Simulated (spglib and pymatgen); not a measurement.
**La7Ni3: one structure**

A powder of La7Ni3 is hexagonal.

Simulated powder pattern, Co Kα, λ = 1.79026 Å (kinematic, ideal powder, no thermal factors, no anomalous dispersion; the 18 strongest lines at most, above 1 %, up to 2θ = 90°):

```json
[
 {"2θ (°)": "31.59", "I/Imax (%)": "18"},
 {"2θ (°)": "34.13", "I/Imax (%)": "43"},
 {"2θ (°)": "35.51", "I/Imax (%)": "100"},
 {"2θ (°)": "35.96", "I/Imax (%)": "14"},
 {"2θ (°)": "38.24", "I/Imax (%)": "8.6"},
 {"2θ (°)": "39.49", "I/Imax (%)": "37"},
 {"2θ (°)": "40.16", "I/Imax (%)": "41"},
 {"2θ (°)": "41.76", "I/Imax (%)": "35"},
 {"2θ (°)": "45.51", "I/Imax (%)": "8.6"},
 {"2θ (°)": "46.60", "I/Imax (%)": "9.6"},
 {"2θ (°)": "48.82", "I/Imax (%)": "8.9"},
 {"2θ (°)": "54.87", "I/Imax (%)": "9.2"},
 {"2θ (°)": "55.94", "I/Imax (%)": "10"},
 {"2θ (°)": "61.99", "I/Imax (%)": "27"},
 {"2θ (°)": "63.47", "I/Imax (%)": "22"},
 {"2θ (°)": "64.34", "I/Imax (%)": "23"},
 {"2θ (°)": "64.63", "I/Imax (%)": "14"},
 {"2θ (°)": "77.55", "I/Imax (%)": "7.6"}
]
```

**Question.** Index the lines and give the lattice centring and cell parameters.

**Answer.** Centring P, a = b = 10.0463 Å, c = 6.5144 Å, α = β = 90.00°, γ = 120.00°. Lines: 31.59° (2 1 -3 0), 34.13° (1 0 -1 2), 35.51° (2 1 -3 1), 35.96° (3 0 -3 0), 38.24° (1 1 -2 2), 39.49° (3 0 -3 1), 40.16° (2 0 -2 2), 41.76° (2 2 -4 0), 45.51° (2 1 -3 2), 46.60° (3 1 -4 1), 48.82° (3 0 -3 2), 54.87° (2 0 -2 3), 55.94° (3 2 -5 1), 61.99° (3 0 -3 3), 63.47° (3 2 -5 2), 64.34° (5 0 -5 1), 64.63° (3 3 -6 0), 77.55° (4 1 -5 3). The structure behind the pattern has space group P6₃mc (No. 186); the lines alone need not fix it.

Structure: Materials Project mp-573855, relaxed with DFT. Analysis: spglib and pymatgen, 0.01 Å.
